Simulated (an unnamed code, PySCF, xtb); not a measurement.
Reaction (SMILES): CO[SiH2][OH+]C -> C[Si](C)(O)[OH2+]
Structures are relaxed separately at B3LYP-D3(BJ)/def2-TZVP in the unnamed code, one conformer each, not searched for the lowest. Frequencies are from the unnamed code or PySCF.

Wanted: isomerisation energy (0 K, with B3LYP-D3(BJ) harmonic zero-point energies), in kJ/mol. Cores are frozen in the correlated levels unless marked. No spin-orbit coupling. Non-relativistic. Basis-set limits of correlation are two-point, X^-3; Hartree-Fock from the larger set.

```csv
level,program,isomerisation energy (kJ/mol)
GFN2-xTB,xtb,5.9
```

**Question.** What does CCSD(T)/CBS(cc-pV(T+d)Z,cc-pV(Q+d)Z) (unnamed code) give?

**Answer.** -213.5 kJ/mol, so GFN2-xTB differs from it by 219.4 kJ/mol.
